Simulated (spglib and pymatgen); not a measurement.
**Cr5InS8 in Cm**

```cif
data_Cr10In2S16
_chemical_formula_sum 'Cr10 In2 S16'
_space_group_name_H-M_alt 'Cm'
_space_group_IT_number 8
_space_group_name_Hall 'C -2y'
_cell_length_a 18.03905
_cell_length_b 3.47452
_cell_length_c 8.68602
_cell_angle_alpha 90.000
_cell_angle_beta 105.349
_cell_angle_gamma 90.000
loop_
_space_group_symop_operation_xyz
  'x, y, z'
  'x, -y, z'
  'x+1/2, y+1/2, z'
  'x+1/2, -y+1/2, z'
loop_
_atom_site_label
_atom_site_type_symbol
_atom_site_symmetry_multiplicity
_atom_site_Wyckoff_symbol
_atom_site_fract_x
_atom_site_fract_y
_atom_site_fract_z
_atom_site_occupancy
Cr1 Cr 2 a 0.29624 0.50000 0.16560 1
Cr2 Cr 2 a 0.20440 0.00000 0.83502 1
Cr3 Cr 2 a 0.49971 0.00000 0.49965 1
Cr4 Cr 2 a 0.15869 0.00000 0.47235 1
Cr5 Cr 2 a 0.34290 0.50000 0.53006 1
In1 In 2 a 0.01768 0.00000 0.00393 1
S1 S 2 a 0.08450 0.50000 0.32446 1
S2 S 2 a 0.41700 0.00000 0.67629 1
S3 S 2 a 0.26313 0.00000 0.34614 1
S4 S 2 a 0.23793 0.50000 0.65679 1
S5 S 2 a 0.42282 0.50000 0.35186 1
S6 S 2 a 0.07707 0.00000 0.64767 1
S7 S 2 a 0.17082 0.50000 0.98875 1
S8 S 2 a 0.32822 0.00000 0.01194 1
```

Question: How many optical modes are there at Γ, of which symmetry, and which show in IR and Raman spectra?

Answer: Point group m, 14 atoms in the primitive cell, 42 modes. Γ = 28A' + 14A''. Acoustic: 2A' + A''. IR active: 26A' + 13A''. Raman active: 26A' + 13A''. Silent: none. (Labels as in phonopy's character tables, standard setting.)

Coordinates from mp-1226160 of the Materials Project (computed, not measured). By spglib and pymatgen, symprec 0.01 Å.
